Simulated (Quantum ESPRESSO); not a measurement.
Rb3BiBr6, space group Fm-3m (No. 225):

```yaml
crystal:
  lattice:
    - [0.00000, 6.12209, 6.12209]
    - [6.12209, 0.00000, 6.12209]
    - [6.12209, 6.12209, 0.00000]
  atoms:
    - { symbol: Rb, position: [0.75000, 0.75000, 0.75000] }
    - { symbol: Rb, position: [0.25000, 0.25000, 0.25000] }
    - { symbol: Rb, position: [0.50000, 0.50000, 0.50000] }
    - { symbol: Bi, position: [0.00000, 0.00000, 0.00000] }
    - { symbol: Br, position: [0.76581, 0.23419, 0.23419] }
    - { symbol: Br, position: [0.23419, 0.76581, 0.76581] }
    - { symbol: Br, position: [0.23419, 0.76581, 0.23419] }
    - { symbol: Br, position: [0.76581, 0.23419, 0.76581] }
    - { symbol: Br, position: [0.23419, 0.23419, 0.76581] }
    - { symbol: Br, position: [0.76581, 0.76581, 0.23419] }
```
The geometry is a computed Materials Project entry, not a measured one. It is Rb3BiBr6 in Fm-3m; whether this form has been observed was not checked. Stability against distortions was not tested.

```json
[
 {"site": "Rb1", "Wyckoff letter": "c", "site symmetry": "-43m"},
 {"site": "Rb2", "Wyckoff letter": "b", "site symmetry": "m-3m"},
 {"site": "Bi", "Wyckoff letter": "a", "site symmetry": "m-3m"},
 {"site": "Br", "Wyckoff letter": "e", "site symmetry": "4mm"}
]
```

Cores are frozen. Against all-electron runs on small test molecules, this scheme's |Vzz| missed by −5 % on Br.

**Question.** Where does symmetry force the field gradient to vanish or to be axial, and what does a PBE PAW density (pw.x of a modified build of Quantum ESPRESSO, JTH datasets) with the all-electron reconstruction of Petrilli and co-workers give?

**Answer.** 
```csv
site,by symmetry,Vzz (a.u.),η_Q
Rb1,vanishes (cubic site),0,–
Rb2,vanishes (cubic site),0,–
Bi,vanishes (cubic site),0,–
Br,"axial, η = 0 (an axis of order 3 or more)",2.019,0.00
```
